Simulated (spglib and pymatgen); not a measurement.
## KSrI3: a form to analyse

```
KSrI3
1.0
    2.37365    -7.75788     0.00000
    2.37365     7.75788     0.00000
    0.00000     0.00000    12.05344
K Sr I
2 2 6
Direct
  0.24997   0.75003   0.25000
  0.75003   0.24997   0.75000
  0.00000   0.00000   0.00000
  0.00000   0.00000   0.50000
  0.63955   0.36045   0.06346
  0.36045   0.63955   0.93654
  0.36045   0.63955   0.56346
  0.63955   0.36045   0.43654
  0.91869   0.08131   0.25000
  0.08131   0.91869   0.75000
```

Problem. Give the reciprocal lattice vectors (with 2π) and the volume of the Brillouin zone.

Solution. rows in 1/Å:
```
 1.3235  -0.4050   0.0000
 1.3235   0.4050   0.0000
 0.0000   0.0000   0.5213
```

Zone volume 0.5588 Å⁻³.

Problem. How many irreducible k-points remain of a Γ-centred 7×7×3 mesh, with time reversal?

Solution. 32 of 147.

Structure: Materials Project mp-1205548, relaxed with DFT. (spglib and pymatgen; tolerance 0.01 Å.)
